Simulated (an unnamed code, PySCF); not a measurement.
Some isomers of C3H6O, singlet:

A. CC(C)=O [propan-2-one]
B. CCC=O
C. C[C@H]1CO1
D. C=CCO

Quantity: relative energy (enthalpy at 298 K, with B3LYP-D3(BJ) rigid-rotor harmonic-oscillator terms from PySCF), kJ/mol. Structures are relaxed separately at B3LYP-D3(BJ)/def2-TZVP in the unnamed code, one conformer each, not searched for the lowest. Valence correlation only, unless marked. Spin-orbit coupling is left out. No relativistic terms. CBS(X,Y): correlation extrapolated as X^-3; Hartree-Fock from the larger set. The bracket is a focal-point correction in the basis named. Values are relative to the lowest entry of each level; other isomers of the formula, not listed, may lie lower.

|  | B3LYP/def2-TZVPD (unnamed code) | PBE0/def2-TZVPD (unnamed code) | LC-wPBE-D3(BJ)/def2-TZVPD (unnamed code + dftd3) | RI-MP2/CBS(cc-pVTZ,cc-pVQZ)+[CCSD(T)-MP2]/cc-pVTZ (unnamed code) |
|---|---|---|---|---|
| A | 0.0 | 0.0 | 0.0 | ? |
| B | 29.7 | 30.0 | 30.4 | ? |
| C | 129.0 | 114.0 | 110.7 | ? |
| D | 95.4 | 98.2 | 105.6 | ? |

### Question
Fill in the missing entries.

### Answer

- A, RI-MP2/CBS(cc-pVTZ,cc-pVQZ)+[CCSD(T)-MP2]/cc-pVTZ (unnamed code): 0.0
- B, RI-MP2/CBS(cc-pVTZ,cc-pVQZ)+[CCSD(T)-MP2]/cc-pVTZ (unnamed code): 28.1
- C, RI-MP2/CBS(cc-pVTZ,cc-pVQZ)+[CCSD(T)-MP2]/cc-pVTZ (unnamed code): 122.0
- D, RI-MP2/CBS(cc-pVTZ,cc-pVQZ)+[CCSD(T)-MP2]/cc-pVTZ (unnamed code): 89.1
